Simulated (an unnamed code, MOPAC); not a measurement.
Process, species as SMILES: C=C(Cl)Cl -> C=[C]Cl + Cl atom (the C-Cl bond breaks)

Wanted: bond dissociation energy (enthalpy at 298 K), in kcal/mol. Conventions: PM7 with its own dispersion and hydrogen-bond terms; UHF or UKS for open shells; non-relativistic; 6-31G* and kin with 6d, 5d where marked; spin-orbit terms left out; LANL2DZ with its own core potentials from Na on; valence correlation only; no dispersion term unless named; 6-311+G** with 5d, 6d on Na to Ar in the unnamed code. First-principles rows: single points at B3LYP-D3(BJ) geometries (unnamed code), with unscaled harmonic terms from B3LYP/6-31G* (unnamed code) at its own minima. Semi-empirical rows: MOPAC heats of formation at their own minima for 298 K. A UHF reference is markedly spin-contaminated in at least one set, which strains HF and MP2. The Hartree-Fock reference of C=C(Cl)Cl is unstable towards a lower, spin-broken solution.

| level | program | bond dissociation energy (enthalpy at 298 K) (kcal/mol) |
|---|---|---|
| PM7 | MOPAC | 80.0 |
| HF/6-311+G** | unnamed code | 52.0 |
| PBE/STO-3G | unnamed code | 100.7 |
| PBE/LANL2DZ | unnamed code | 80.9 |
| B3LYP/6-31G* | unnamed code | 83.2 |
| B3LYP/def2-SVP | unnamed code | 83.7 |
| B3LYP/cc-pVDZ | unnamed code | 82.3 |
| MP2/3-21G | unnamed code | 74.8 |
| MP2/6-31G* | unnamed code | 94.1 |
| r2SCAN-D4/def2-TZVPD | unnamed code + dftd4 | 87.0 |
| wB97X-V/def2-TZVPD | unnamed code | 90.5 |
| B2PLYP-D3(BJ)/def2-TZVPD | unnamed code + dftd3 | 88.1 |

No value to compare with is used here. The 9 habitual levels span 52.0 (HF/6-311+G**) to 100.7 kcal/mol (PBE/STO-3G); B2PLYP-D3(BJ)/def2-TZVPD gives 88.1.

The levels are drawn from those run, B3LYP/6-31G* more often than the rest, none by its result; left out are runs that failed, that the program found above a lower state of the same kind, or whose <S^2> lies over 0.5 above the pure value.
